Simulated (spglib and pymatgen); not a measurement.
Space group Pmn2₁ (No. 31); a = 3.957 Å, b = 9.148 Å, c = 15.107 Å, α = β = γ = 90.00°

| atom | site | symmetry | x | y | z |
|---|---|---|---|---|---|
| In | 2a | m.. | 0.0000 | 0.8844 | 0.4019 |
| In | 2a | m.. | 0.0000 | 0.3948 | 0.0266 |
| In | 2a | m.. | 0.5000 | 0.1849 | 0.3029 |
| In | 2a | m.. | 0.5000 | 0.4780 | 0.2558 |
| In | 2a | m.. | 0.0000 | 0.1355 | 0.6053 |
| S | 2a | m.. | 0.0000 | 0.3017 | 0.8619 |
| S | 2a | m.. | 0.0000 | 0.5633 | 0.1630 |
| S | 2a | m.. | 0.5000 | 0.2285 | 0.0627 |
| S | 2a | m.. | 0.5000 | 0.0585 | 0.4533 |
| S | 2a | m.. | 0.0000 | 0.0282 | 0.2525 |
| Br | 2a | m.. | 0.0000 | 0.4015 | 0.4607 |

Task: How many optical modes are there at Γ, of which symmetry, and which show in IR and Raman spectra?

Result: Point group mm2, 22 atoms in the primitive cell, 66 modes. Γ = 22A1 + 11A2 + 11B1 + 22B2. Acoustic: A1 + B1 + B2. IR active: 21A1 + 10B1 + 21B2. Raman active: 21A1 + 11A2 + 10B1 + 21B2. Silent: none. (Labels as in phonopy's character tables, standard setting.)

Coordinates from mp-510347 of the Materials Project (computed, not measured). Worked out with spglib and pymatgen to 0.01 Å.
